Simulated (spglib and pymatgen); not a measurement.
Space group Cmce (No. 64); a = 6.0173 Å, b = 14.8350 Å, c = 7.8825 Å, α = β = γ = 90.00°

```csv
atom,site,symmetry,x,y,z
Ho,8f,m..,0.0000,0.3865,0.0824
Al,4a,2/m..,0.0000,0.0000,0.0000
Al,8e,.2.,0.2500,0.2179,0.2500
Ge,8e,.2.,0.2500,0.0471,0.2500
Ge,8f,m..,0.0000,0.3156,0.4494
```

Q: Expand the sites to the full conventional cell.

A: 36 atoms, in fractional coordinates:

| atom | x | y | z |
|---|---|---|---|
| Ho | 0.0000 | 0.1135 | 0.5824 |
| Ho | 0.0000 | 0.3865 | 0.0824 |
| Ho | 0.0000 | 0.6135 | 0.9176 |
| Ho | 0.0000 | 0.8865 | 0.4176 |
| Ho | 0.5000 | 0.1135 | 0.9176 |
| Ho | 0.5000 | 0.3865 | 0.4176 |
| Ho | 0.5000 | 0.6135 | 0.5824 |
| Ho | 0.5000 | 0.8865 | 0.0824 |
| Al | 0.0000 | 0.0000 | 0.0000 |
| Al | 0.0000 | 0.5000 | 0.5000 |
| Al | 0.5000 | 0.0000 | 0.5000 |
| Al | 0.5000 | 0.5000 | 0.0000 |
| Al | 0.2500 | 0.2179 | 0.2500 |
| Al | 0.2500 | 0.2821 | 0.7500 |
| Al | 0.2500 | 0.7179 | 0.2500 |
| Al | 0.2500 | 0.7821 | 0.7500 |
| Al | 0.7500 | 0.2179 | 0.2500 |
| Al | 0.7500 | 0.2821 | 0.7500 |
| Al | 0.7500 | 0.7179 | 0.2500 |
| Al | 0.7500 | 0.7821 | 0.7500 |
| Ge | 0.2500 | 0.0471 | 0.2500 |
| Ge | 0.2500 | 0.4529 | 0.7500 |
| Ge | 0.2500 | 0.5471 | 0.2500 |
| Ge | 0.2500 | 0.9529 | 0.7500 |
| Ge | 0.7500 | 0.0471 | 0.2500 |
| Ge | 0.7500 | 0.4529 | 0.7500 |
| Ge | 0.7500 | 0.5471 | 0.2500 |
| Ge | 0.7500 | 0.9529 | 0.7500 |
| Ge | 0.0000 | 0.1844 | 0.9494 |
| Ge | 0.0000 | 0.3156 | 0.4494 |
| Ge | 0.0000 | 0.6844 | 0.5506 |
| Ge | 0.0000 | 0.8156 | 0.0506 |
| Ge | 0.5000 | 0.1844 | 0.5506 |
| Ge | 0.5000 | 0.3156 | 0.0506 |
| Ge | 0.5000 | 0.6844 | 0.9494 |
| Ge | 0.5000 | 0.8156 | 0.4494 |

Structure: Materials Project mp-1188696, relaxed with DFT. (spglib and pymatgen; tolerance 0.01 Å.)
